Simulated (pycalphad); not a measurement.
CALPHAD calculation (pycalphad, COST 507 light-alloy database (1999)), 1 atm. The data set is of 1999 and partly superseded. Amounts are mole fractions of atoms.

Question: Give the equilibrium state of Cu-33.78Cr (wt.%) at 750 K.

Answer: fcc, fraction 0.616, with <0.01 Cr wt.%; bcc, fraction 0.384, with >99.99 Cr wt.%.

Question: Give the equilibrium state of Cu-33.78Cr (wt.%) at 1450 K.

Answer: 
```
T = 1450.00 K, P = 101325 Pa, N = 1 mol of atoms
G = -73883 J/mol, H = 42830 J/mol, S = 80.49 J/(mol K)  (SER reference)
chemical potentials (J/mol): Cu -79452, Cr -64950
phase             fraction      x(Cu)      x(Cr)
LIQUID              0.6354     0.9695     0.0305
BCC_A2              0.3646    4.7e-08     1.0000
```

BCC_A2 is bcc.
